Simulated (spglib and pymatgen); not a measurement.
Space group Fm-3m (No. 225); a = b = c = 6.1114 Å, α = β = γ = 90.00°

```tsv
atom	site	symmetry	x	y	z
Ho	4a	m-3m	0.0000	0.0000	0.0000
Te	4b	m-3m	0.5000	0.5000	0.5000
```

The cell is strained by +3 % along [010]; perpendicular directions and fractional coordinates are kept.

**Question.** Give the symmetry of the changed crystal and its independent sites.

**Answer.** Tetragonal, point group 4/mmm (order 16, from 48), Pearson symbol tI4. Sites in one of the equivalent settings:

Space group I4/mmm (No. 139); a = b = 4.3214 Å, c = 6.2948 Å, α = β = γ = 90.00°

```json
[
 {"atom": "Ho", "site": "2a", "symmetry": "4/mmm", "x": "0.0000", "y": "0.0000", "z": "0.0000"},
 {"atom": "Te", "site": "2b", "symmetry": "4/mmm", "x": "0.0000", "y": "0.0000", "z": "0.5000"}
]
```

Structure: Materials Project mp-919, relaxed with DFT. Worked out with spglib and pymatgen to 0.01 Å.
